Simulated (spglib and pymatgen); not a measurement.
Simulated powder pattern, Cu Kα1, λ = 1.54056 Å (kinematic, ideal powder, no thermal factors, no anomalous dispersion; the 14 strongest lines at most, above 1 %, up to 2θ = 90°):

| 2θ (°) | I/Imax (%) |
|---|---|
| 28.42 | 16 |
| 29.16 | 33 |
| 30.00 | 79 |
| 30.16 | 70 |
| 30.38 | 41 |
| 31.28 | 93 |
| 31.29 | 86 |
| 31.89 | 100 |
| 32.13 | 15 |
| 33.80 | 76 |
| 40.56 | 45 |
| 45.45 | 17 |
| 48.81 | 21 |
| 48.92 | 23 |

### Question
To which candidate does the pattern belong?
(A) SrTcN3, C2/c (No. 15), a = 10.8454 Å, b = 10.4354 Å, c = 6.0882 Å, α = γ = 90.00°, β = 105.36°
(B) Sr(FeSb3)4, Im-3 (No. 204), a = b = c = 9.1785 Å, α = β = γ = 90.00°
(C) Sr12Sn4N3, P4/mmm (No. 123), a = b = 5.2510 Å, c = 21.1908 Å, α = β = γ = 90.00°
(D) Sr2FeN2, P-1 (No. 2), a = 6.5518 Å, b = 8.6672 Å, c = 8.8904 Å, α = 90.13°, β = 109.55°, γ = 102.26°

### Answer
D, Sr2FeN2, P-1 (No. 2), a = 6.5518 Å, b = 8.6672 Å, c = 8.8904 Å, α = 90.13°, β = 109.55°, γ = 102.26°

Other candidates: Sr12Sn4N3, DFT-relaxed, Materials Project mp-1218874; SrTcN3, DFT-relaxed, Materials Project mp-989627; Sr(FeSb3)4, DFT-relaxed, Materials Project mp-1188542.

The structure is the DFT-relaxed one (GGA, GGA+U or r2SCAN) of Materials Project entry mp-28771. Analysis: spglib and pymatgen, 0.01 Å.
